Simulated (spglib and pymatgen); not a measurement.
## ZnWO₄ in P2/c

Space group P2/c (No. 13); a = 4.6767 Å, b = 5.7297 Å, c = 4.9365 Å, α = γ = 90.00°, β = 90.59°

```json
[
 {"atom": "Zn", "site": "2f", "symmetry": "2", "x": "0.5000", "y": "0.3236", "z": "0.2500"},
 {"atom": "W", "site": "2e", "symmetry": "2", "x": "0.0000", "y": "0.1811", "z": "0.7500"},
 {"atom": "O", "site": "4g", "symmetry": "1", "x": "0.2173", "y": "0.1064", "z": "0.4351"},
 {"atom": "O", "site": "4g", "symmetry": "1", "x": "0.2569", "y": "0.6239", "z": "0.4027"}
]
```

Q: Do the factor-group analysis of the Γ-point phonons.

A: Point group 2/m, 12 atoms in the primitive cell, 36 modes. Γ = 8Ag + 10Bg + 8Au + 10Bu. Acoustic: Au + 2Bu. IR active: 7Au + 8Bu. Raman active: 8Ag + 10Bg. Silent: none. (Labels as in phonopy's character tables, standard setting.)

Coordinates from mp-18918 of the Materials Project (computed, not measured). Worked out with spglib and pymatgen to 0.01 Å.
